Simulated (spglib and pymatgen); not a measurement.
## Ce(PRu)₂ structure problem

Space group I4/mmm (No. 139); a = b = 4.0602 Å, c = 9.7934 Å, α = β = γ = 90.00°

```
atom  site  symmetry       x       y       z
----  ----  --------  ------  ------  ------
Ce      2a     4/mmm  0.0000  0.0000  0.0000
P       4e       4mm  0.0000  0.0000  0.3715
Ru      4d      -4m2  0.0000  0.5000  0.2500
```

Problem. Which reflections appear in the electron diffraction pattern down [211]?

Solution. one of each Friedel pair, out to 0.93 1/Å (kinematic intensities, thin crystal, no double diffraction; above 0.5 % of the strongest):

```tsv
hkl	g (1/Å)	d (Å)	I (%)
0 1 -1	0.267	3.751	28
0 2 -2	0.533	1.875	15
2 -1 -3	0.630	1.587	68
2 0 -4	0.640	1.563	100
2 -2 -2	0.726	1.378	8.1
2 1 -5	0.751	1.332	39
0 3 -3	0.800	1.250	37
2 -3 -1	0.894	1.119	4.0
2 2 -6	0.928	1.078	3.0
```

Coordinates from mp-574244 of the Materials Project (computed, not measured). (spglib and pymatgen; tolerance 0.01 Å.)
